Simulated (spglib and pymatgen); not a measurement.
## CaHo(MoO3)2 structure problem

```
CaHo(MoO3)2
1.0
    5.47917     0.00000     0.00000
    0.00000     5.79150     0.00000
   -5.39860     0.00000     8.02161
Ca Ho Mo O
2 2 4 12
Direct
  0.26350   0.69550   0.75080
  0.26350   0.30450   0.25080
  0.72570   0.18480   0.74900
  0.72570   0.81520   0.24900
  0.99950   0.74810   0.00000
  0.99950   0.25190   0.50000
  0.49900   0.74720   0.50050
  0.49900   0.25280   0.00050
  0.12010   0.69840   0.25490
  0.12010   0.30160   0.75490
  0.74400   0.43450   0.93510
  0.74400   0.56550   0.43510
  0.38800   0.44040   0.56230
  0.38800   0.55960   0.06230
  0.62710   0.96010   0.93410
  0.62710   0.03990   0.43410
  0.26990   0.94940   0.56350
  0.26990   0.05060   0.06350
  0.85990   0.18770   0.24590
  0.85990   0.81230   0.74590
```

### Question
Compute the reciprocal basis b1, b2, b3 (a_i·b_j = 2π δ_ij).

### Answer
rows in 1/Å:
```
1.1467  0.0000  0.7718
0.0000  1.0849  0.0000
0.0000  0.0000  0.7833
```

Zone volume 0.9745 Å⁻³.

### Question
How many irreducible k-points remain of a Γ-centred 6×4×4 mesh, with time reversal?

### Answer
42 of 96.

Coordinates from mp-1041241 of the Materials Project (computed, not measured). By spglib and pymatgen, symprec 0.01 Å.
